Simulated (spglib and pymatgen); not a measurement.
**ErMn12 in I4/mmm**

Space group I4/mmm (No. 139); a = b = 8.436 Å, c = 4.896 Å, α = β = γ = 90.00°

```csv
atom,site,symmetry,x,y,z
Er,2a,4/mmm,0.0000,0.0000,0.0000
Mn,8j,m2m.,0.0000,0.2303,0.5000
Mn,8f,..2/m,0.2500,0.2500,0.2500
Mn,8i,m2m.,0.0000,0.3714,0.0000
```

Q: What layers does a cut along (110) meet, and what is the surface unit cell?

A: Surface mesh 4.896 Å × 6.448 Å, angle 112.3°, area 29.21 Å². The stacking repeats (up to a lateral shift) every 5.965 Å. Layers (atoms within 0.1 Å grouped), per mesh:

```csv
layer,height (Å),atoms,gap to next (Å)
1,0.00,Mn2,0.84
2,0.84,Mn2,0.77
3,1.61,Mn2,0.77
4,2.38,Mn2,0.84
5,3.22,Mn2,1.37
6,4.59,Er Mn2,1.37
```

The structure is the DFT-relaxed one (GGA, GGA+U or r2SCAN) of Materials Project entry mp-22482. Analysis: spglib and pymatgen, 0.01 Å.
